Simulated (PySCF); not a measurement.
Gas-phase reaction: 4 C2H3Cl ⇌ 4 CHCl + C4H8 (cyclic)

Energies from PySCF, thermal terms from the rigid-rotor harmonic-oscillator model, ideal gas at 1 bar. † marks an energy on the PBE0/def2-TZVP geometry and frequencies; other levels use their own. 6-31G* has spherical d functions here. All species are closed-shell singlets. B3LYP is the form with VWN-RPA correlation.

PBE/def2-TZVP† gives ΔH°(298 K) = 1236 kJ.

Question: What do B3LYP/6-31G*, PBE0/def2-SVP†, ωB97M-V/def2-TZVP† give?

Answer: B3LYP/6-31G*: 1246 kJ; PBE0/def2-SVP†: 1278 kJ; ωB97M-V/def2-TZVP†: 1201 kJ. For scale, ΔH°(298 K) is 1236 kJ at this level, 1201 kJ at ωB97M-V/def2-TZVP†, and runs from 1114 to 1333 kJ over the 19 levels computed.
